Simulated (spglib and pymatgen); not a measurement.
Space group P2₁/m (No. 11); a = 6.6238 Å, b = 3.4256 Å, c = 9.2758 Å, α = 90.00°, β = 104.45°, γ = 90.00°

| atom | site | symmetry | x | y | z |
|---|---|---|---|---|---|
| Ta | 2e | m | 0.1131 | 0.7500 | 0.6330 |
| Ta | 2e | m | 0.3247 | 0.7500 | 0.0010 |
| Se | 2e | m | 0.2716 | 0.2500 | 0.4881 |
| Se | 2e | m | 0.0327 | 0.2500 | 0.8423 |
| Se | 2e | m | 0.4756 | 0.2500 | 0.2050 |

List the spots of the zero-order Laue zone for the beam along [001].

one of each Friedel pair, out to 0.83 1/Å (kinematic intensities, thin crystal, no double diffraction; above 0.5 % of the strongest):

```csv
hkl,g (1/Å),d (Å),I (%)
100,0.156,6.414,1.7
110,0.331,3.022,8.5
1 -1 0,0.331,3.022,8.5
210,0.427,2.341,1.0
2 -1 0,0.427,2.341,1.0
300,0.468,2.138,4.3
310,0.551,1.814,3.0
3 -1 0,0.551,1.814,3.0
020,0.584,1.713,100
410,0.689,1.452,3.8
4 -1 0,0.689,1.452,3.8
320,0.748,1.337,1.8
3 -2 0,0.748,1.337,1.8
500,0.780,1.283,18
510,0.832,1.201,20
5 -1 0,0.832,1.201,20
```

Structure: Materials Project mp-9983, relaxed with DFT. (spglib and pymatgen; tolerance 0.01 Å.)
